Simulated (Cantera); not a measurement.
Input (Python, Cantera) and output of one run.

```python
import numpy as np
import cantera as ct

gas_names = """
    O2 F2
""".split()
cond_names = """
    Li(L) LiF(L) Li2O(s)
""".split()


def load(file, names, dense=False):
    # The tables refer to 1 bar. Condensed volumes are neglected.
    table = {s.name: s for s in ct.Species.list_from_file(file)}
    out = []
    for n in names:
        d = dict(table[n].input_data)
        d["thermo"] = dict(d["thermo"], **{"reference-pressure": 1e5})
        if dense:
            d["equation-of-state"] = {"model": "constant-volume", "density": "1e6 g/cm^3"}
        out.append(ct.Species.from_dict(d))
    return out


species = {s.name: s for s in load("nasa_gas.yaml", gas_names) + load("nasa_condensed.yaml", cond_names)}
T = 1550
g = {n: (s.thermo.h(T) - T * s.thermo.s(T)) / (ct.gas_constant * T * np.log(10)) for n, s in species.items()}
valid = cond_names  # the entries whose range holds T


def stable(la, lb):
    # potentials (over RT ln 10) of the two non-metals from log10 p(O2) and log10 p(F2) in bar
    mu = {}
    mu["O"] = (g["O2"] + la) / 2
    mu["F"] = (g["F2"] + lb) / 2
    cost = {}
    for n in valid:
        c = species[n].composition
        cost[n] = (g[n] - sum(c.get(e, 0) * m for e, m in mu.items())) / c["Li"]
    return min(cost, key=cost.get)


results = []
for lb in [1, -1.4, -3.7, -6.1, -8.5, -10.8, -13.2, -15.5, -17.9, -20.3, -22.6, -25]:
    row = [stable(la, lb) for la in [-15, -13.9, -12.9, -11.8, -10.7, -9.6, -8.6, -7.5, -6.4, -5.4, -4.3, -3.2, -2.1, -1.1, 0]]
    results.append(row)
    print(f"{lb:6.1f}  " + " ".join(f"{valid.index(n):x}" for n in row))
print("key: " + ", ".join(f"{i:x} {n}" for i, n in enumerate(valid)))
```

It prints:

```
   1.0  1 1 1 1 1 1 1 1 1 1 1 1 1 1 1
  -1.4  1 1 1 1 1 1 1 1 1 1 1 1 1 1 1
  -3.7  1 1 1 1 1 1 1 1 1 1 1 1 1 1 1
  -6.1  1 1 1 1 1 1 1 1 1 1 1 1 1 1 1
  -8.5  1 1 1 1 1 1 1 1 1 1 1 1 1 1 1
 -10.8  1 1 1 1 1 1 1 1 1 1 1 1 1 1 1
 -13.2  1 1 1 1 1 1 1 1 1 1 1 1 1 1 1
 -15.5  1 1 1 1 1 1 1 1 1 1 1 1 1 1 1
 -17.9  1 1 1 1 1 1 1 1 1 1 1 1 1 1 1
 -20.3  1 1 1 1 1 1 1 1 1 1 1 1 2 2 2
 -22.6  1 1 1 1 1 1 1 1 2 2 2 2 2 2 2
 -25.0  1 1 1 1 2 2 2 2 2 2 2 2 2 2 2
key: 0 Li(L), 1 LiF(L), 2 Li2O(s)
```

Cantera with NASA thermochemical tables; ideal gases at 1 bar, condensed phases pure. Not in the tables: the peroxide. Part of the grid cannot be reached: there another gas would pass 10 bar, or a non-metal would condense.
